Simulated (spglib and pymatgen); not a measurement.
Simulated powder pattern, Fe Kα, λ = 1.93735 Å (kinematic, ideal powder, no thermal factors, no anomalous dispersion; the 14 strongest lines at most, above 1 %, up to 2θ = 90°):

| 2θ (°) | I/Imax (%) |
|---|---|
| 22.32 | 14 |
| 36.34 | 47 |
| 36.46 | 100 |
| 36.88 | 48 |
| 36.94 | 98 |
| 52.74 | 53 |
| 53.01 | 24 |
| 65.14 | 20 |
| 66.08 | 22 |
| 66.17 | 18 |
| 66.32 | 21 |
| 66.48 | 20 |
| 77.46 | 16 |
| 78.63 | 15 |

Problem. Which structure gives this pattern?
(A) Sr2CaWO6, I4/m (No. 87), a = b = 5.8345 Å, c = 8.4487 Å, α = β = γ = 90.00°
(B) Ba2MgWO6, Fm-3m (No. 225), a = b = c = 8.2364 Å, α = β = γ = 90.00°
(C) Sr2MgWO6, Fm-3m (No. 225), a = b = c = 8.0293 Å, α = β = γ = 90.00°
(D) Ba2SrWO6, C2/m (No. 12), a = 10.5874 Å, b = 6.1243 Å, c = 6.2143 Å, α = γ = 90.00°, β = 124.90°

Solution. D, Ba2SrWO6, C2/m (No. 12), a = 10.5874 Å, b = 6.1243 Å, c = 6.2143 Å, α = γ = 90.00°, β = 124.90°

Other candidates: Sr2MgWO6, DFT-relaxed, Materials Project mp-18848; Ba2MgWO6, DFT-relaxed, Materials Project mp-18986; Sr2CaWO6, DFT-relaxed, Materials Project mp-1078671.

Structure: Materials Project mp-18764, relaxed with DFT. By spglib and pymatgen, symprec 0.01 Å.
